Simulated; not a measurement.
Unnamed-code run on SrCl₂ (I4mm, 3 atoms in the cell): self-consistent single point.

Method of the run: PBE (plane waves, PAW; the unnamed code).

The change in words: lattice scaled by 0.98; kpoints.mp_grid.grid: 6 6 6 → 11 11 11. Reference geometry:
```yaml
crystal:
  lattice:
    - [0.00000, 3.50745, 3.50745]
    - [3.50745, 0.00000, 3.50745]
    - [3.50745, 3.50745, 0.00000]
  atoms:
    - { symbol: Sr, position: [0.00713, 0.00713, 0.99287] }
    - { symbol: Cl, position: [0.25000, 0.25000, 0.25000] }
    - { symbol: Cl, position: [0.75000, 0.75000, 0.75000] }
```

Reference input (self-consistent single point, DFT, PBE, plane waves, default PAW files): basis.ecutwfc = 30.9 Ry; kpoints.mp_grid.grid = 6 6 6; hamiltonian.xc = pbe; hamiltonian.pseudopotentials = {kind: paw} (the program's default PAW files); scf.occupations.method = fermi_dirac; scf.occupations.width = 0.0007 Ry. This run's input differs from it in these lines:

Input for the unnamed code:
```diff
@@ -2,5 +2,5 @@
   lattice:
-    - [0.000000, 3.507450, 3.507450]
-    - [3.507450, 0.000000, 3.507450]
-    - [3.507450, 3.507450, 0.000000]
+    - [0.000000, 3.437301, 3.437301]
+    - [3.437301, 0.000000, 3.437301]
+    - [3.437301, 3.437301, 0.000000]
   atoms:
@@ -13,3 +13,3 @@
   mp_grid:
-    grid: [6, 6, 6]
+    grid: [11, 11, 11]
 hamiltonian:
```

Log, with long lists cut:

```
SCF iter   1: F=—  HF=-5710.676302 eV  |F-HF|=—  |Δ(HF+E_count)|=         —  Δρ=3.63e-4  dr2=4.22e-5  ethr=1.77e-3  ⟨swp⟩=9.9  Hψ=15070  notcnv=0
all-band conjugate gradients solve this SCF's bands
preconditioner: auto → none
SCF iter   2: F=—  HF=-5710.677711 eV  |F-HF|=—  |Δ(HF+E_count)|=   1.41e-3  Δρ=1.83e-4  dr2=1.03e-5  ethr=1.76e-7  ⟨swp⟩=4.0  Hψ=7387  notcnv=0
SCF iter   3: F=—  HF=-5710.677771 eV  |F-HF|=—  |Δ(HF+E_count)|=   6.01e-5  Δρ=7.01e-5  dr2=1.38e-6  ethr=4.29e-8  ⟨swp⟩=2.0  Hψ=3785  notcnv=0
SCF iter   4: F=—  HF=-5710.677789 eV  |F-HF|=—  |Δ(HF+E_count)|=   1.83e-5  Δρ=1.27e-5  dr2=1.15e-7  ethr=5.74e-9  ⟨swp⟩=2.0  Hψ=3870  notcnv=0
iter 5 did not close the SCF: its close was put off for the readings that it lacked (scf_convergence_deferred on its scf_iter line)
SCF iter   5: F=-5710.677789 eV  HF=-5710.677789 eV  |F-HF|=1.38e-8  |Δ(HF+E_count)|=   1.67e-7  Δρ=4.69e-6  dr2=1.82e-8  ethr=4.79e-10  ⟨swp⟩=2.0  Hψ=3016  notcnv=0
SCF iter   6: F=-5710.677789 eV  HF=-5710.677789 eV  |F-HF|=5.22e-9  |Δ(HF+E_count)|=   1.43e-8  Δρ=2.49e-6  dr2=4.22e-9  ethr=7.59e-11  ⟨swp⟩=2.4  Hψ=6867  notcnv=0
SCF 1 converged in 6 iterations: F = -5710.677789 eV  dr2 = 4.22e-9
Free energy (F): -5710.677789 eV
Internal energy: -5710.677789 eV  (E = F + TS)
E sigma→0 (E₀):  -5710.677789 eV
Fermi energy:    6.282282 eV
--- Forces (eV/Å), atoms counted from 1 ---
  atom   1  Sr    -0.00000000     0.00000000    -0.16375478
  atom   2  Cl    -0.00000000    -0.00000000     0.08188211
  atom   3  Cl    -0.00000000     0.00000000     0.08188211
--- Stress (GPa, compression-positive) ---
        2.880680       0.000000       0.000000
        0.000000       2.880680       0.000000
        0.000000      -0.000000       2.858107
  P = ⅓ Tr σ = 2.8732 GPa (28.732 kbar)
  The stress holds the Pulay correction. Without it, at fixed plane waves, as pw.x and ABINIT print it: P = 2.8711 GPa
```

The run converged in 6 iterations. Against the reference run the free energy goes up by 16.7 meV/atom, the pressure goes from 0.42 to 2.87 GPa, the largest force goes from 0.122 to 0.164 eV/Å and the gap on the mesh goes from 5.277 to 5.525 eV.

The starting cell has typed, rounded lattice constants, without a prior relaxation at this level. Its lattice was rescaled by up to half a per cent. One atom was moved a little off its site on purpose. For this run, on top of that: lattice scaled by 0.98. The unnamed code's pressure includes its estimate of the finite-basis (Pulay) stress.
